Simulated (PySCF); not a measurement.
Gas-phase reaction: 2 BH₂F + 2 B → BHF₂ + 3 BH

Computed with PySCF and rigid-rotor harmonic-oscillator thermochemistry at 1 bar. † marks an energy on the PBE0/def2-TZVP geometry and frequencies; other levels use their own. MP2 and CCSD(T) freeze the core. Open shells (unrestricted): B (multiplicity 2, electronic degeneracy 6); the rest are closed-shell singlets. Spin-orbit splitting is ignored; it lowers the true energy and changes the entropy of B. BH₂F: computed as isolated molecules; such fragments, hydroxides, amides, oligomers or adducts are transient or little studied in the gas. MP2 isn't extrapolated to the basis-set limit; its ΔH°(298 K) is 115.9 kJ in def2-SVP and 105.4 kJ in def2-TZVPP. CCSD(T) isn't extrapolated to the basis-set limit; its ΔH°(298 K) is 76.5 kJ in def2-SVP and 70.0 kJ in def2-TZVPP. The harmonic model lacks anharmonicity and excited electronic states, which grow with temperature; levels with a mode under 35 cm⁻¹ are left out.

ΔH° and ΔS° at 298 K: CCSD(T)/def2-SVP† 76 kJ, 8 J/K; MP2/def2-SVP† 116 kJ, 8 J/K; MP2/def2-TZVPP† 105 kJ, 8 J/K; PBE/def2-SVP 116 kJ, 8 J/K; LDA/def2-TZVP† 107 kJ, 8 J/K; ωB97M-V/def2-TZVP† 74 kJ, 8 J/K.

Question: With the heat capacities included, give log10 K (1 bar) at 500, 600, 1800, 2000, 2500 K from CCSD(T)/def2-SVP†, MP2/def2-SVP†, MP2/def2-TZVPP†, PBE/def2-SVP, LDA/def2-TZVP†, ωB97M-V/def2-TZVP†.

Answer: 
| T (K) | CCSD(T)/def2-SVP† | MP2/def2-SVP† | MP2/def2-TZVPP† | PBE/def2-SVP | LDA/def2-TZVP† | ωB97M-V/def2-TZVP† |
|---|---|---|---|---|---|---|
| 500 | -7.5 | -11.6 | -10.5 | -11.6 | -10.7 | -7.3 |
| 600 | -6.1 | -9.6 | -8.7 | -9.6 | -8.8 | -5.9 |
| 1800 | -1.6 | -2.8 | -2.5 | -2.8 | -2.5 | -1.6 |
| 2000 | -1.4 | -2.5 | -2.2 | -2.4 | -2.2 | -1.4 |
| 2500 | -1.1 | -1.9 | -1.7 | -1.9 | -1.7 | -1.0 |
